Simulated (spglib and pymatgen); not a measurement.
```yaml
crystal:
  lattice:
    - [-2.09036, 2.09036, 3.79616]
    - [2.09036, -2.09036, 3.79616]
    - [2.09036, 2.09036, -3.79616]
  atoms:
    - { symbol: Tl, position: [0.00000, 0.00000, 0.00000] }
    - { symbol: Pd, position: [0.50000, 0.50000, 0.00000] }
    - { symbol: Pd, position: [0.75000, 0.25000, 0.50000] }
    - { symbol: Pd, position: [0.25000, 0.75000, 0.50000] }
```

Problem. Compute the reciprocal basis b1, b2, b3 (a_i·b_j = 2π δ_ij).

Solution. rows in 1/Å:
```
0.0000  1.5029  0.8276
1.5029  0.0000  0.8276
1.5029  1.5029  0.0000
```

Zone volume 3.738 Å⁻³.

Problem. Reduce the Γ-centred 8×8×8 Monkhorst–Pack mesh by symmetry and time reversal: how many points are left?

Solution. 59 of 512.

The structure is the DFT-relaxed one (GGA, GGA+U or r2SCAN) of Materials Project entry mp-571030. Analysis: spglib and pymatgen, 0.01 Å.
